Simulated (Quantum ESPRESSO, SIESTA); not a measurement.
A Quantum ESPRESSO input for a self-consistent single point of TaTi (P1, 2 atoms in the cell) (DFT, LDA (PZ), plane waves, GBRV 1.5 ultrasoft (LDA) pseudopotentials):

```fortran
&control
  calculation = 'scf'
  prefix = 'TaTi'
  outdir = './out'
  pseudo_dir = './'
  tprnfor = .true.
  tstress = .true.
/
&system
  ibrav = 0
  nat = 2
  ntyp = 2
  ecutwfc = 50
  ecutrho = 400
  occupations = 'smearing'
  smearing = 'gauss'
  degauss = 0.0147
/
&electrons
  conv_thr = 1.0d-9
  mixing_beta = 0.5
/
ATOMIC_SPECIES
Ti    47.8670  ti_lda_v1.4.uspp.F.UPF
Ta   180.9479  ta_lda_v1.uspp.F.UPF
CELL_PARAMETERS angstrom
   1.632875000    -2.297495000     0.000000000
   1.632875000     2.297495000     0.000000000
   0.000000000     0.000000000     4.684130000
ATOMIC_POSITIONS angstrom
Ti    1.591651438   -0.021532123    2.338903212
Ta    0.041223562    0.021532123    0.003161788
K_POINTS automatic
8 8 5  0 0 0
```

Problem. Write the same calculation as an input for SIESTA.

Solution. This is the input that was run; spellings and numerical settings could be chosen otherwise.

```
# files in the folder: Ti.psml Ta.psml (PseudoDojo LDA standard)
SystemName  TaTi
SystemLabel tati

NumberOfAtoms                2
NumberOfSpecies              2
%block ChemicalSpeciesLabel
  1 22 Ti
  2 73 Ta
%endblock ChemicalSpeciesLabel
LatticeConstant              1.0 Ang
%block LatticeVectors
     1.632875000   -2.297495000    0.000000000
     1.632875000    2.297495000    0.000000000
     0.000000000    0.000000000    4.684130000
%endblock LatticeVectors
AtomicCoordinatesFormat      ScaledCartesian
%block AtomicCoordinatesAndAtomicSpecies
     1.591651438   -0.021532123    2.338903212  1
     0.041223562    0.021532123    0.003161788  2
%endblock AtomicCoordinatesAndAtomicSpecies

XC.functional                LDA
XC.authors                   PW92
PAO.BasisSize                DZP
PAO.EnergyShift              0.005 Ry
MeshCutoff                   350 Ry
%block kgrid.MonkhorstPack
    8   0   0  0.0
    0   8   0  0.0
    0   0   5  0.0
%endblock kgrid.MonkhorstPack
OccupationFunction           MP
OccupationMPOrder            0
ElectronicTemperature        200.0 meV

MaxSCFIterations             150
SCF.Mixer.Method             Pulay
SCF.Mixer.Weight             0.2
SCF.Mixer.History            6
SCF.DM.Tolerance             1.0E-04
Diag.ParallelOverK           true
WriteForces                  true
Charge.Mulliken              end
```

Basis settings and potentials, where a program has them, do not carry over. This input uses DFT, LDA PW92, numerical atomic orbitals DZP, PseudoDojo LDA standard norm-conserving potentials (rewritten from UPF to PSML). LDA parametrisations can differ slightly between programs.

The starting cell comes from a database of computed structures (which also holds hypothetical and non-ambient phases and stackings), without a prior relaxation at this level. Its atoms were displaced at random from the sites of space group no. 65.
